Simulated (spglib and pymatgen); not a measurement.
The cell below is in an arbitrary setting: basis, origin, orientation and order of atoms are not standard.

```xyz
40
Lattice="-15.9118 2.0673 4.7141 7.4466 -7.8739 -1.0765 7.1315 0.5568 5.8106" Properties=species:S:1:pos:R:3 pbc="T T T"
In    -5.6738    -1.5093     2.0573
In     8.3927    -3.9240     4.8519
In    -3.3882    -0.3710     7.8603
In    -2.4913    -2.9674     5.6328
In    -5.9444    -5.1428     2.7375
In     3.7897    -1.6495     5.0725
In    12.2213    -6.4987     3.9063
In     8.7251    -6.6986     0.9081
In    -9.9373    -0.8404     5.1283
In     0.3694    -3.8224     2.2039
In     5.7359    -6.1117     1.0140
In     6.1191    -5.9197     4.0318
In    -5.4627    -2.4713     7.1011
In     2.9108    -2.2536     0.3098
In     3.5191    -5.2830     5.7528
In     2.6085    -6.3139     1.0700
In    -0.8950    -1.1663     3.5011
In    -6.8988    -0.7652     4.8984
In    -1.2269    -5.6234     4.3356
In     6.4070    -2.0537     3.3081
Pd     1.8209    -1.5192     2.8868
Pd    -5.1660    -2.9979     4.4064
Pd     5.7726    -3.5788     5.6535
Pd     1.4941    -5.9078     3.7084
Pd    11.1881    -4.0933     5.0593
Pd   -10.9298     1.3412     3.7564
Pd    -1.3227    -5.0660     7.0848
Pd    -0.9959    -0.6773     6.2631
Pd     7.6224    -4.3717     2.1540
Pd    -3.0416    -0.6009     1.5694
Sm    -0.1883    -1.2448     0.3669
Sm    -0.6004    -6.7799     1.4032
Sm     3.7503    -3.9446     2.8955
Sm    -3.0185    -3.5477     2.3234
Sm     0.7704    -3.2519     5.4105
Sm    -4.1529    -5.7182     5.6615
Sm     1.5801     0.6142     5.1221
Sm    -6.4361     0.8379     7.6308
Sm    -1.1597    -2.4772     8.7809
Sm    -3.7408    -0.1831     4.6253
```

Q: Find the space group, the conventional cell and the occupied Wyckoff positions.

A: Tetragonal, point group 4mm, Pearson symbol tI80; the primitive cell holds 40 atoms. Sites, in one of the equivalent choices of origin:

Space group I4mm (No. 107); a = b = 13.955 Å, c = 9.216 Å, α = β = γ = 90.00°

```json
[
 {"atom": "Sm", "site": "8d", "symmetry": ".m.", "x": "0.0000", "y": "0.2796", "z": "0.3891"},
 {"atom": "Sm", "site": "8c", "symmetry": "..m", "x": "0.2977", "y": "0.2977", "z": "0.3751"},
 {"atom": "Sm", "site": "2a", "symmetry": "4mm", "x": "0.0000", "y": "0.0000", "z": "0.4627"},
 {"atom": "Sm", "site": "2a", "symmetry": "4mm", "x": "0.0000", "y": "0.0000", "z": "0.9940"},
 {"atom": "In", "site": "16e", "symmetry": "1", "x": "0.1413", "y": "0.3516", "z": "0.1254"},
 {"atom": "In", "site": "8d", "symmetry": ".m.", "x": "0.1171", "y": "0.5000", "z": "0.3653"},
 {"atom": "In", "site": "8c", "symmetry": "..m", "x": "0.1328", "y": "0.1328", "z": "0.2218"},
 {"atom": "In", "site": "8d", "symmetry": ".m.", "x": "0.0000", "y": "0.1629", "z": "0.7195"},
 {"atom": "Pd", "site": "4b", "symmetry": "2mm.", "x": "0.0000", "y": "0.5000", "z": "0.1175"},
 {"atom": "Pd", "site": "8c", "symmetry": "..m", "x": "0.3396", "y": "0.3396", "z": "0.0358"},
 {"atom": "Pd", "site": "8d", "symmetry": ".m.", "x": "0.0000", "y": "0.2168", "z": "0.0282"}
]
```

Structure: Materials Project mp-1210938, relaxed with DFT. Worked out with spglib and pymatgen to 0.01 Å.
